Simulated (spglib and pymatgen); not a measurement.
## TbGePd₂ in Pnma

Space group Pnma (No. 62); a = 7.4003 Å, b = 7.0621 Å, c = 5.5961 Å, α = β = γ = 90.00°

| atom | site | symmetry | x | y | z |
|---|---|---|---|---|---|
| Tb | 4c | .m. | 0.0296 | 0.2500 | 0.6472 |
| Ge | 4c | .m. | 0.3788 | 0.2500 | 0.3540 |
| Pd | 8d | 1 | 0.1810 | 0.0517 | 0.0875 |

**Question.** How many optical modes are there at Γ, of which symmetry, and which show in IR and Raman spectra?

**Answer.** Point group mmm, 16 atoms in the primitive cell, 48 modes. Γ = 7Ag + 5B1g + 7B2g + 5B3g + 5Au + 7B1u + 5B2u + 7B3u. Acoustic: B1u + B2u + B3u. IR active: 6B1u + 4B2u + 6B3u. Raman active: 7Ag + 5B1g + 7B2g + 5B3g. Silent: 5Au. (Labels as in phonopy's character tables, standard setting.)

**Question.** Can this crystal be polar, piezoelectric or chiral, and how many independent tensor components has it?

**Answer.** 
| Property | Value |
|---|---|
| Point group | mmm |
| Centre of inversion | yes |
| Chiral (Sohncke) group | no |
| Spontaneous polarisation | forbidden |
| Dielectric tensor | 3 independent; non-zero ε11, ε22, ε33 |
| Piezoelectric tensor | all zero |
| Elastic tensor | 9 independent; non-zero C11, C12, C13, C22, C23, C33, C44, C55, C66 |

(Cartesian frame: a along x, b in the xy plane; Voigt indices.)

Structure: Materials Project mp-1208316, relaxed with DFT. (spglib and pymatgen; tolerance 0.01 Å.)
